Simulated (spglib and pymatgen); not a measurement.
The cell below is in an arbitrary setting: basis, origin, orientation and order of atoms are not standard.

```
Sm2Te3
1.0
   -6.60054     1.54138    15.72102
    5.39530     2.69398    11.48440
   -2.39939     3.40798    -1.34153
Sm Te
8 12
Direct
  0.02651   0.92853   0.34887
  0.52651   0.32021   0.24055
  0.84034   0.79404   0.21438
  0.71608   0.41830   0.83864
  0.52991   0.92513   0.34547
  0.21608   0.45130   0.37164
  0.02991   0.31681   0.23715
  0.34034   0.82704   0.74738
  0.33250   0.09371   0.01405
  0.58444   0.68452   0.60486
  0.40409   0.28974   0.71008
  0.72392   0.15163   0.57197
  0.65233   0.95560   0.87594
  0.08444   0.44836   0.86870
  0.83250   0.54305   0.96339
  0.22392   0.70229   0.62263
  0.97198   0.79698   0.71732
  0.15233   0.04150   0.46184
  0.47198   0.56082   0.98116
  0.90409   0.20384   0.12418
```

Problem. Determine the space group and list the independent atoms.

Solution. Orthorhombic, point group mmm, Pearson symbol oP20; the primitive cell holds 20 atoms. Sites, in one of the equivalent choices of origin:

Space group Pnma (No. 62); a = 12.210 Å, b = 4.378 Å, c = 12.000 Å, α = 90.00°, β = 90.00°, γ = 90.00°

```json
[
 {"atom": "Sm", "site": "4c", "symmetry": ".m.", "x": "0.0165", "y": "0.2500", "z": "0.8121"},
 {"atom": "Sm", "site": "4c", "symmetry": ".m.", "x": "0.1958", "y": "0.2500", "z": "0.5017"},
 {"atom": "Te", "site": "4c", "symmetry": ".m.", "x": "0.4571", "y": "0.2500", "z": "0.1241"},
 {"atom": "Te", "site": "4c", "symmetry": ".m.", "x": "0.1181", "y": "0.2500", "z": "0.0562"},
 {"atom": "Te", "site": "4c", "symmetry": ".m.", "x": "0.2247", "y": "0.7500", "z": "0.3043"}
]
```

Coordinates from mp-1106376 of the Materials Project (computed, not measured). Analysis: spglib and pymatgen, 0.01 Å.
